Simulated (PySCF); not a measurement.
p-xylylene (C₈H₈), SMILES C=c1ccc(=C)cc1. Atoms are numbered in the order given.

```xyz
16

C      0.0000     0.0000    -2.8056
C      0.0000     0.0000    -1.4492
C      0.0000     1.2405    -0.6758
C      0.0000     1.2405     0.6758
C      0.0000     0.0000     1.4492
C      0.0000     0.0000     2.8056
C      0.0000    -1.2405     0.6758
C      0.0000    -1.2405    -0.6758
H      0.0000     0.9341    -3.3725
H      0.0000    -0.9341    -3.3725
H      0.0000     2.1844    -1.2276
H      0.0000     2.1844     1.2276
H      0.0000    -0.9341     3.3725
H      0.0000     0.9341     3.3725
H      0.0000    -2.1844     1.2276
H      0.0000    -2.1844    -1.2276
```

Geometry: B3LYP-D3(BJ)/def2-SVP.

The numbers are results of B3LYP-D3(BJ)/def2-SVP run with PySCF, not measurements.

Frequencies are harmonic and unscaled.

```tsv
mode	ν (cm⁻¹)	IR (km/mol)	moving atoms (share of kinetic energy)
1	109	0.2	C 78 %, H 22 %
2	278	0.0	C 79 %, H 21 %
3	325	0.6	C 65 %, H 35 %
4	384	0.0	C 65 %, H 35 %
5	402	0.0	C 62 %, H 38 %
6	468	0.0	C 91 %, H 9 %
7	490	24.5	C 55 %, H 45 %
8	629	0.0	C 93 %
9	656	0.0	H 100 %
10	705	0.0	H 91 %, C 9 %
11	762	0.0	C 77 %, H 23 %
12	789	5.8	C 80 %, H 20 %
13	815	0.0	C 91 %, H 9 %
14	839	0.0	H 77 %, C 23 %
15	848	0.6	H 67 %, C 33 %
16	895	0.0	H 66 %, C 34 %
17	906	100.4	H 58 %, C 42 %
18	950	1.3	H 61 %, C 39 %
19	976	0.4	C 72 %, H 28 %
20	988	0.0	H 70 %, C 30 %
21	1018	0.0	H 74 %, C 26 %
22	1021	0.0	H 74 %, C 26 %
23	1149	4.2	H 84 %, C 16 %
24	1193	0.0	H 94 %
25	1307	0.0	H 66 %, C 34 %
26	1356	3.8	H 72 %, C 28 %
27	1366	0.6	C 74 %, H 26 %
28	1406	0.0	H 77 %, C 23 %
29	1465	6.2	H 74 %, C 26 %
30	1469	0.0	C 81 %, H 19 %
31	1614	0.0	C 83 %, H 17 %
32	1642	0.0	C 95 %
33	1678	16.6	C 89 %, H 11 %
34	1716	0.0	C 93 %
35	3145	0.0	H 95 %
36	3145	2.8	H 95 %
37	3168	0.0	H 92 %
38	3168	3.9	H 92 %
39	3185	30.3	H 91 %, C 9 %
40	3188	0.0	H 91 %, C 9 %
41	3245	0.0	H 89 %, C 11 %
42	3245	12.9	H 89 %, C 11 %
```
